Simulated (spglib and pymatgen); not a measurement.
An unreduced description of a crystal follows.

```
CELL_PARAMETERS angstrom
     -3.46249     1.62820     1.23508
    -14.92707   -13.90291   -16.97501
     -4.99971    -9.39240    -8.17874
ATOMIC_POSITIONS crystal
  Pr 0.20274 0.72629 0.15542
  S  0.20274 0.85171 0.28084
  S  0.20274 0.60087 0.03000
  S  0.20274 0.34925 0.77839
  S  0.20274 0.10332 0.53245
  Sm 0.20274 0.22629 0.65542
  Sm 0.20274 0.97544 0.40457
  Sm 0.20274 0.47714 0.90627
```

Reduce this cell to its standard setting and name the space group.

Trigonal, point group -3m, Pearson symbol hR8; the primitive cell holds 8 atoms. Sites, in one of the equivalent choices of origin:

Space group R-3m, hexagonal axes (No. 166); a = b = 4.021 Å, c = 39.654 Å, α = β = 90.00°, γ = 120.00°

| atom | site | symmetry | x | y | z |
|---|---|---|---|---|---|
| Pr | 3a | -3m | 0.0000 | 0.0000 | 0.0000 |
| Sm | 6c | 3m | 0.0000 | 0.0000 | 0.2491 |
| Sm | 3b | -3m | 0.0000 | 0.0000 | 0.5000 |
| S | 6c | 3m | 0.0000 | 0.0000 | 0.3770 |
| S | 6c | 3m | 0.0000 | 0.0000 | 0.1254 |

Structure: Materials Project mp-1219738, relaxed with DFT. Analysis: spglib and pymatgen, 0.01 Å.
